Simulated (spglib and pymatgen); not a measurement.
The cell below is in an arbitrary setting: basis, origin, orientation and order of atoms are not standard.

```
CELL_PARAMETERS angstrom
     -0.92982     1.38449    -5.38338
     -1.81596     4.94139     2.01176
      3.33722     2.42688     3.83867
ATOMIC_POSITIONS crystal
  B  0.57058 0.33444 0.26100
  B  0.90392 0.00111 0.26100
  B  0.90392 0.50111 0.76100
  B  0.57058 0.83444 0.76100
  Co 0.73725 0.16777 0.76100
  Co 0.23725 0.66777 0.76100
  Co 0.73725 0.91777 0.51100
  Co 0.23725 0.16777 0.26100
  Co 0.73725 0.41777 0.01100
  Co 0.73725 0.66777 0.26100
  Hf 0.23725 0.66777 0.26100
  Hf 0.23725 0.16777 0.76100
```

Task: Determine the space group and list the independent atoms.

Result: Hexagonal, point group 6/mmm, Pearson symbol hP6; the primitive cell holds 6 atoms. Sites, in one of the equivalent choices of origin:

Space group P6/mmm (No. 191); a = 4.7653 Å, b = 4.7653 Å, c = 3.0090 Å, α = 90.00°, β = 90.00°, γ = 120.00°

| atom | site | symmetry | x | y | z |
|---|---|---|---|---|---|
| Hf | 1a | 6/mmm | 0.0000 | 0.0000 | 0.0000 |
| Co | 3g | mmm | 0.5000 | 0.5000 | 0.5000 |
| B | 2c | -6m2 | 0.3333 | 0.6667 | 0.0000 |

Structure: Materials Project mp-7804, relaxed with DFT. Analysis: spglib and pymatgen, 0.01 Å.
